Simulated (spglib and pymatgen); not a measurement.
Cs₂SmCuCl₆: cubic, a = 10.5020 Å, b = 10.5020 Å, c = 10.5020 Å, α = 90.00°, β = 90.00°, γ = 90.00°.

Q: Give the spacings of the planes (110) and (-1 3 -2) and the angle between them.

A: d(110) = 7.426 Å, d(-1 3 -2) = 2.807 Å, angle between normals 67.8°; both lie in the zone [-1 1 2].

Q: Compute d for (3 -2 0) and (213) and their interplanar angle.

A: d(3 -2 0) = 2.913 Å, d(213) = 2.807 Å, angle between normals 72.8°; both lie in the zone [-6 -9 7].

Q: Give the spacings of the planes (3 -1 2) and (1 2 -2) and the angle between them.

A: d(3 -1 2) = 2.807 Å, d(1 2 -2) = 3.501 Å, angle between normals 105.5°; both lie in the zone [-2 8 7].

Structure: Materials Project mp-1111449, relaxed with DFT. By spglib and pymatgen, symprec 0.01 Å.
